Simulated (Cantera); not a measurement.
Input (Python, Cantera) and output of one run.

```python
import numpy as np
import cantera as ct

gas_names = """
    O2 F2
""".split()
cond_names = """
    Li(L) LiF(s) Li2O(s)
""".split()


# ... load() reads the species with a 1 bar reference pressure and builds the phases ...
species = {s.name: s for s in load("nasa_gas.yaml", gas_names) + load("nasa_condensed.yaml", cond_names)}
T = 875
g = {n: (s.thermo.h(T) - T * s.thermo.s(T)) / (ct.gas_constant * T * np.log(10)) for n, s in species.items()}
valid = cond_names  # the entries whose range holds T


def stable(la, lb):
    # potentials (over RT ln 10) of the two non-metals from log10 p(O2) and log10 p(F2) in bar
    mu = {}
    mu["O"] = (g["O2"] + la) / 2
    mu["F"] = (g["F2"] + lb) / 2
    cost = {}
    for n in valid:
        c = species[n].composition
        cost[n] = (g[n] - sum(c.get(e, 0) * m for e, m in mu.items())) / c["Li"]
    return min(cost, key=cost.get)


results = []
for lb in [1, -3.9, -8.8, -13.6, -18.5, -23.4, -28.2, -33.1, -38]:
    row = [stable(la, lb) for la in [-32, -30.6, -29.2, -27.8, -26.4, -25, -23.7, -22.3, -20.9, -19.5, -18.1, -16.7, -15.3, -13.9, -12.5, -11.1, -9.7, -8.3, -7, -5.6, -4.2, -2.8, -1.4, 0]]
    results.append(row)
    print(f"{lb:6.1f}  " + " ".join(f"{valid.index(n):x}" for n in row))
print("key: " + ", ".join(f"{i:x} {n}" for i, n in enumerate(valid)))
```

Result:

```
   1.0  1 1 1 1 1 1 1 1 1 1 1 1 1 1 1 1 1 1 1 1 1 1 1 1
  -3.9  1 1 1 1 1 1 1 1 1 1 1 1 1 1 1 1 1 1 1 1 1 1 1 1
  -8.8  1 1 1 1 1 1 1 1 1 1 1 1 1 1 1 1 1 1 1 1 1 1 1 1
 -13.6  1 1 1 1 1 1 1 1 1 1 1 1 1 1 1 1 1 1 1 1 1 1 1 1
 -18.5  1 1 1 1 1 1 1 1 1 1 1 1 1 1 1 1 1 1 1 1 1 1 1 1
 -23.4  1 1 1 1 1 1 1 1 1 1 1 1 1 1 1 1 1 1 1 1 1 1 1 1
 -28.2  1 1 1 1 1 1 1 1 1 1 1 1 1 1 1 1 1 1 1 1 1 1 1 1
 -33.1  1 1 1 1 1 1 1 1 1 1 1 1 1 1 1 1 1 1 1 1 1 1 1 1
 -38.0  1 1 1 1 1 1 1 1 1 1 1 1 1 1 1 1 1 1 1 2 2 2 2 2
key: 0 Li(L), 1 LiF(s), 2 Li2O(s)
```

Standard-state values (1 bar) from the NASA 1993 polynomials, evaluated with Cantera. Not in the tables: the peroxide.
